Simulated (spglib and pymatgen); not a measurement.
Space group Pmn2₁ (No. 31); a = 7.944 Å, b = 6.783 Å, c = 6.567 Å, α = 90.00°, β = 90.00°, γ = 90.00°

```tsv
atom	site	symmetry	x	y	z
Mn	2a	m..	0.0000	0.3488	0.5102
Si	2a	m..	0.5000	0.3266	0.4986
Cu	4b	1	0.2562	0.1759	0.0154
Se	2a	m..	0.0000	0.3475	0.8957
Se	4b	1	0.2622	0.1621	0.3820
Se	2a	m..	0.0000	0.6857	0.3531
```

**Question.** Expand the sites to the full conventional cell.

**Answer.** 16 atoms, in fractional coordinates:

```tsv
atom	x	y	z
Mn	0.0000	0.3488	0.5102
Mn	0.5000	0.6512	0.0102
Si	0.0000	0.6734	0.9986
Si	0.5000	0.3266	0.4986
Cu	0.2438	0.8241	0.5154
Cu	0.2562	0.1759	0.0154
Cu	0.7438	0.1759	0.0154
Cu	0.7562	0.8241	0.5154
Se	0.0000	0.3475	0.8957
Se	0.5000	0.6525	0.3957
Se	0.2378	0.8379	0.8820
Se	0.2622	0.1621	0.3820
Se	0.7378	0.1621	0.3820
Se	0.7622	0.8379	0.8820
Se	0.0000	0.6857	0.3531
Se	0.5000	0.3143	0.8531
```

The structure is the DFT-relaxed one (GGA, GGA+U or r2SCAN) of Materials Project entry mp-1210824. (spglib and pymatgen; tolerance 0.01 Å.)
